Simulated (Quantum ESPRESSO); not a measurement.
# SnH₄(NF)₂: field gradients at the nuclei

```
SnF2H4N2
1.0
    5.42693    -1.65164     0.00000
    5.42693     1.65164     0.00000
   -1.39492     0.00000     4.90593
Sn H N F
1 4 2 2
Direct
  0.00000   0.00000   0.00000
  0.39084   0.39084   0.56651
  0.60916   0.60916   0.43349
  0.29797   0.29797   0.77737
  0.70203   0.70203   0.22263
  0.39178   0.39178   0.76790
  0.60822   0.60822   0.23210
  0.12030   0.12030   0.75256
  0.87970   0.87970   0.24744
```
The geometry is a computed Materials Project entry, not a measured one. It is SnH4(NF)2 in C2/m; whether this form has been observed was not checked. Stability against distortions was not tested. Forces on the atoms reach 0.24 eV/Å at this level.

Computed: field gradients by a PBE PAW density (pw.x of a modified build of Quantum ESPRESSO, JTH datasets) with the all-electron reconstruction of Petrilli and co-workers, 30 Ha, k-mesh 7×7×5 through Γ.

```tsv
site	site symmetry	Vzz (10²¹ V/m²)	η_Q	∣C_Q∣ (MHz)
Sn (atom 1)	2/m	14.20	0.20	–
H1 (atoms 2, 3)	m	3.34	0.08	0.23 (²H)
H2 (atoms 4, 5)	m	3.00	0.06	0.21 (²H)
N (atoms 6, 7)	m	2.15	0.78	1.06 (¹⁴N)
F (atoms 8, 9)	m	10.76	0.00	–
```

Quadrupole moments taken as inputs (sizes, barn, from the tables of PySCF and pymatgen): ²H 0.00286, ¹⁴N 0.0204.

Principal values are ordered |Vxx| ≤ |Vyy| ≤ |Vzz|, η = (Vxx − Vyy)/Vzz, and C_Q = eQVzz/h is given by its size. Cores are frozen. Against all-electron runs on small test molecules, this scheme's |Vzz| missed by −3 to +1 % on H, under 1 % on N, −6 to +4 % (−29 % in KF) on F. Sn had no test against all-electron runs. Spin–orbit coupling is left out, a limit on Sn.
